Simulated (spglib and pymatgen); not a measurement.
## TePdI: a form to analyse

This cell was written in a non-standard basis with a shifted origin.

```xyz
12
Lattice="7.9777 0.0000 0.0000 -7.9777 7.9777 5.7569 -7.9777 0.0000 5.7569" Properties=species:S:1:pos:R:3 pbc="T T T"
I     -9.5321     5.3552     8.9527
I     -5.7625     5.3552     8.9527
I     -3.6584     7.4593     6.0743
I     -3.6584     3.2512     6.0743
Pd    -7.6473     7.3480     8.9527
Pd    -1.6657     1.3663     6.0743
Pd     0.3304     3.3625     3.1959
Pd    -5.6512     1.3663     6.0743
Te    -1.3469     1.3663     3.1959
Te     2.0078     1.3663     3.1959
Te    -7.6473     3.0437     6.0743
Te    -7.6473     7.6668     6.0743
```

Problem. Reduce this cell to its standard setting and name the space group.

Solution. Tetragonal, point group 4/mmm, Pearson symbol tP12; the primitive cell holds 12 atoms. Sites, in one of the equivalent choices of origin:

Space group P4₂/mmc (No. 131); a = b = 7.978 Å, c = 5.757 Å, α = β = γ = 90.00°

```
atom  site  symmetry       x       y       z
----  ----  --------  ------  ------  ------
Te      4j      m2m.  0.2102  0.0000  0.0000
Pd      4l      m2m.  0.0000  0.2502  0.0000
I       4m      m2m.  0.5000  0.2363  0.5000
```

Coordinates from mp-29748 of the Materials Project (computed, not measured). (spglib and pymatgen; tolerance 0.01 Å.)
